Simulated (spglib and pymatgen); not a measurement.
Space group Pnma (No. 62); a = 11.490 Å, b = 3.784 Å, c = 13.687 Å, α = β = γ = 90.00°

| atom | site | symmetry | x | y | z |
|---|---|---|---|---|---|
| Eu | 4c | .m. | 0.2383 | 0.2500 | 0.6683 |
| Sc | 4c | .m. | 0.0835 | 0.2500 | 0.4032 |
| Sc | 4c | .m. | 0.0589 | 0.2500 | 0.8894 |
| Se | 4c | .m. | 0.3712 | 0.2500 | 0.0310 |
| Se | 4c | .m. | 0.2956 | 0.2500 | 0.3375 |
| Se | 4c | .m. | 0.0280 | 0.7500 | 0.2836 |
| Se | 4c | .m. | 0.0947 | 0.2500 | 0.0767 |

**Question.** Do the factor-group analysis of the Γ-point phonons.

**Answer.** Point group mmm, 28 atoms in the primitive cell, 84 modes. Γ = 14Ag + 7B1g + 14B2g + 7B3g + 7Au + 14B1u + 7B2u + 14B3u. Acoustic: B1u + B2u + B3u. IR active: 13B1u + 6B2u + 13B3u. Raman active: 14Ag + 7B1g + 14B2g + 7B3g. Silent: 7Au. (Labels as in phonopy's character tables, standard setting.)

**Question.** State what symmetry allows for the dielectric, piezoelectric and elastic tensors.

**Answer.** 
* **Point group**: mmm
* **Centre of inversion**: yes
* **Chiral (Sohncke) group**: no
* **Spontaneous polarisation**: forbidden
* **Dielectric tensor**: 3 independent; non-zero ε11, ε22, ε33
* **Piezoelectric tensor**: all zero
* **Elastic tensor**: 9 independent; non-zero C11, C12, C13, C22, C23, C33, C44, C55, C66

(Cartesian frame: a along x, b in the xy plane; Voigt indices.)

Coordinates from mp-607044 of the Materials Project (computed, not measured). Worked out with spglib and pymatgen to 0.01 Å.
